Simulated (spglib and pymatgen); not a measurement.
BaIn$_{2}$Ir: a form to analyse

Consider the following.

```yaml
crystal:
  lattice:
    - [2.19668, -5.97802, 0.00000]
    - [2.19668, 5.97802, 0.00000]
    - [0.00000, 0.00000, 8.15298]
  atoms:
    - { symbol: Ba, position: [0.05191, 0.94809, 0.25000] }
    - { symbol: Ba, position: [0.94809, 0.05191, 0.75000] }
    - { symbol: In, position: [0.66747, 0.33253, 0.55558] }
    - { symbol: In, position: [0.33253, 0.66747, 0.44442] }
    - { symbol: In, position: [0.33253, 0.66747, 0.05558] }
    - { symbol: In, position: [0.66747, 0.33253, 0.94442] }
    - { symbol: Ir, position: [0.22118, 0.77882, 0.75000] }
    - { symbol: Ir, position: [0.77882, 0.22118, 0.25000] }
```

Problem. What is the symmetry of this crystal? Give space group, standard cell and sites.

Solution. Orthorhombic, point group mmm, Pearson symbol oS16; the primitive cell holds 8 atoms. Sites, in one of the equivalent choices of origin:

Space group Cmcm (No. 63); a = 4.393 Å, b = 11.956 Å, c = 8.153 Å, α = β = γ = 90.00°

| atom | site | symmetry | x | y | z |
|---|---|---|---|---|---|
| Ba | 4c | m2m | 0.0000 | 0.0519 | 0.2500 |
| In | 8f | m.. | 0.0000 | 0.3325 | 0.0556 |
| Ir | 4c | m2m | 0.0000 | 0.2212 | 0.7500 |

Coordinates from mp-22780 of the Materials Project (computed, not measured). Analysis: spglib and pymatgen, 0.01 Å.
